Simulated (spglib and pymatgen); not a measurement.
## Sm$_{3}$TaO$_{7}$: a form to analyse

```cif
data_O28Sm12Ta4
_chemical_formula_sum 'Sm12 Ta4 O28'
_space_group_name_H-M_alt 'Cmcm'
_space_group_IT_number 63
_space_group_name_Hall '-C 2c 2'
_cell_length_a 7.55348
_cell_length_b 10.72477
_cell_length_c 7.61267
_cell_angle_alpha 90.000
_cell_angle_beta 90.000
_cell_angle_gamma 90.000
loop_
_atom_site_label
_atom_site_type_symbol
_atom_site_symmetry_multiplicity
_atom_site_Wyckoff_symbol
_atom_site_fract_x
_atom_site_fract_y
_atom_site_fract_z
_atom_site_occupancy
Sm1 Sm 4 a 0.00000 0.00000 0.00000 1
Sm2 Sm 8 g 0.23256 0.26778 0.25000 1
Ta1 Ta 4 b 0.00000 0.50000 0.00000 1
O1 O 16 h 0.30653 0.12298 0.03069 1
O2 O 4 c 0.00000 0.43901 0.25000 1
O3 O 4 c 0.00000 0.12963 0.75000 1
O4 O 4 c 0.00000 0.13541 0.25000 1
```

Q: Treat the ions as point charges Sm +3, Ta +5, O -2: what are the Madelung potentials and the lattice sum per formula unit?

A: Ewald energy -426.39 eV per Sm3TaO7 (-41141 kJ/mol). Potentials: Sm (4a) -30.74 V, Sm (8g) -30.93 V, Ta (4b) -50.89 V, O (16h) 23.06 V, O (4c at 0.000, 0.439, 0.250) 27.57 V, O (4c at 0.000, 0.130, 0.750) 20.73 V, O (4c at 0.000, 0.135, 0.250) 19.72 V (zero of potential: the cell average). This is the point-charge term alone, without repulsion, polarisation or covalency.

Structure: Materials Project mp-1192238, relaxed with DFT. Analysis: spglib and pymatgen, 0.01 Å.
